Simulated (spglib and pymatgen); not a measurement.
Space group Pnma (No. 62); a = 10.6726 Å, b = 6.2133 Å, c = 4.8431 Å, α = β = γ = 90.00°

```
atom  site  symmetry       x       y       z
----  ----  --------  ------  ------  ------
Mg      4a        -1  0.0000  0.0000  0.0000
Mn      4c       .m.  0.2213  0.2500  0.5127
Si      4c       .m.  0.4096  0.2500  0.0785
O       4c       .m.  0.0501  0.2500  0.2670
O       4c       .m.  0.0853  0.7500  0.2409
O       8d         1  0.3424  0.0375  0.2228
```

Q: Expand the sites to the full conventional cell.

A: 28 atoms, in fractional coordinates:

```json
[
 {"atom": "Mg", "x": "0.0000", "y": "0.0000", "z": "0.0000"},
 {"atom": "Mg", "x": "0.0000", "y": "0.5000", "z": "0.0000"},
 {"atom": "Mg", "x": "0.5000", "y": "0.0000", "z": "0.5000"},
 {"atom": "Mg", "x": "0.5000", "y": "0.5000", "z": "0.5000"},
 {"atom": "Mn", "x": "0.2213", "y": "0.2500", "z": "0.5127"},
 {"atom": "Mn", "x": "0.2787", "y": "0.7500", "z": "0.0127"},
 {"atom": "Mn", "x": "0.7213", "y": "0.2500", "z": "0.9873"},
 {"atom": "Mn", "x": "0.7787", "y": "0.7500", "z": "0.4873"},
 {"atom": "Si", "x": "0.0904", "y": "0.7500", "z": "0.5785"},
 {"atom": "Si", "x": "0.4096", "y": "0.2500", "z": "0.0785"},
 {"atom": "Si", "x": "0.5904", "y": "0.7500", "z": "0.9215"},
 {"atom": "Si", "x": "0.9096", "y": "0.2500", "z": "0.4215"},
 {"atom": "O", "x": "0.0501", "y": "0.2500", "z": "0.2670"},
 {"atom": "O", "x": "0.4499", "y": "0.7500", "z": "0.7670"},
 {"atom": "O", "x": "0.5501", "y": "0.2500", "z": "0.2330"},
 {"atom": "O", "x": "0.9499", "y": "0.7500", "z": "0.7330"},
 {"atom": "O", "x": "0.0853", "y": "0.7500", "z": "0.2409"},
 {"atom": "O", "x": "0.4147", "y": "0.2500", "z": "0.7409"},
 {"atom": "O", "x": "0.5853", "y": "0.7500", "z": "0.2591"},
 {"atom": "O", "x": "0.9147", "y": "0.2500", "z": "0.7591"},
 {"atom": "O", "x": "0.1576", "y": "0.5375", "z": "0.7228"},
 {"atom": "O", "x": "0.1576", "y": "0.9625", "z": "0.7228"},
 {"atom": "O", "x": "0.3424", "y": "0.0375", "z": "0.2228"},
 {"atom": "O", "x": "0.3424", "y": "0.4625", "z": "0.2228"},
 {"atom": "O", "x": "0.6576", "y": "0.5375", "z": "0.7772"},
 {"atom": "O", "x": "0.6576", "y": "0.9625", "z": "0.7772"},
 {"atom": "O", "x": "0.8424", "y": "0.0375", "z": "0.2772"},
 {"atom": "O", "x": "0.8424", "y": "0.4625", "z": "0.2772"}
]
```

Coordinates from mp-1210608 of the Materials Project (computed, not measured). By spglib and pymatgen, symprec 0.01 Å.
